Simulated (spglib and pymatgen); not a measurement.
Space group Pnma (No. 62); a = 6.8044 Å, b = 4.3728 Å, c = 7.5768 Å, α = β = γ = 90.00°

| atom | site | symmetry | x | y | z |
|---|---|---|---|---|---|
| Tm | 4c | .m. | 0.4861 | 0.2500 | 0.1986 |
| Ga | 4c | .m. | 0.1731 | 0.7500 | 0.0754 |
| Pt | 4c | .m. | 0.2251 | 0.2500 | 0.9019 |

Question: Describe the stacking of atomic layers parallel to (010) and the surface mesh of an ideal cut.

Answer: Surface mesh 6.804 Å × 7.577 Å, angle 90.0°, area 51.56 Å². The stacking repeats (up to a lateral shift) every 4.373 Å. Layers (atoms within 0.1 Å grouped), per mesh:

```
layer  height (Å)        atoms  gap to next (Å)
-----  ----------  -----------  ---------------
1            0.00  Ga2 Pt2 Tm2             2.19
2            2.19  Ga2 Pt2 Tm2             2.19
```

Structure: Materials Project mp-1103049, relaxed with DFT. Worked out with spglib and pymatgen to 0.01 Å.
